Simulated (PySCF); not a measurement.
Gas-phase reaction: (CH3)2SiH2 + H3SiCCH → 2 CH3SiH2 + C2H2 (acetylene)

Computed with PySCF and rigid-rotor harmonic-oscillator thermochemistry at 1 bar. † marks an energy on the PBE0/def2-TZVP geometry and frequencies; other levels use their own. CCSD(T) freezes the core. Open shells (unrestricted): CH3SiH2 (multiplicity 2); the rest are closed-shell singlets. CH3SiH2: computed as isolated molecules; such fragments, hydroxides, amides, oligomers or adducts are transient or little studied in the gas. CCSD(T) isn't extrapolated to the basis-set limit.

ωB97M-V/def2-TZVP† gives ΔH°(298 K) = 376 kJ.

Problem. What do ωB97X-V/def2-TZVP†, CCSD(T)/def2-SVP†, PBE0/def2-TZVP give?

Solution. ωB97X-V/def2-TZVP†: 374 kJ; CCSD(T)/def2-SVP†: 344 kJ; PBE0/def2-TZVP: 343 kJ. For scale, ΔH°(298 K) is 376 kJ at this level, 374 kJ at ωB97X-V/def2-TZVP†, and runs from 287 to 382 kJ over the 20 levels computed.
